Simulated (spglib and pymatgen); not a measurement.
## NaCa3IrO6 in R-3c

Space group R-3c, hexagonal axes (No. 167); a = b = 9.3272 Å, c = 11.2730 Å, α = β = 90.00°, γ = 120.00°

```tsv
atom	site	symmetry	x	y	z
Na	6a	32	0.0000	0.0000	0.2500
Ca	18e	.2	0.3545	0.3545	0.2500
Ir	6b	-3.	0.0000	0.0000	0.0000
O	36f	1	0.1911	0.1585	0.1004
```

How many optical modes are there at Γ, of which symmetry, and which show in IR and Raman spectra?

Point group -3m, 22 atoms in the primitive cell, 66 modes. Γ = 4A1g + 6A2g + 10Eg + 5A1u + 7A2u + 12Eu. Acoustic: A2u + Eu. IR active: 6A2u + 11Eu. Raman active: 4A1g + 10Eg. Silent: 6A2g + 5A1u. (Labels as in phonopy's character tables, standard setting.)

Which tensor components does the point group allow?


| Quantity | Result |
|---|---|
| Point group | -3m |
| Centre of inversion | yes |
| Chiral (Sohncke) group | no |
| Spontaneous polarisation | forbidden |
| Dielectric tensor | 2 independent; non-zero ε11, ε22, ε33 |
| Piezoelectric tensor | all zero |
| Elastic tensor | 6 independent; non-zero C11, C12, C13, C14, C22, C23, C24, C33, C44, C55, C56, C66 |

(Cartesian frame: a along x, b in the xy plane; Voigt indices.)

Coordinates from mp-14563 of the Materials Project (computed, not measured). (spglib and pymatgen; tolerance 0.01 Å.)
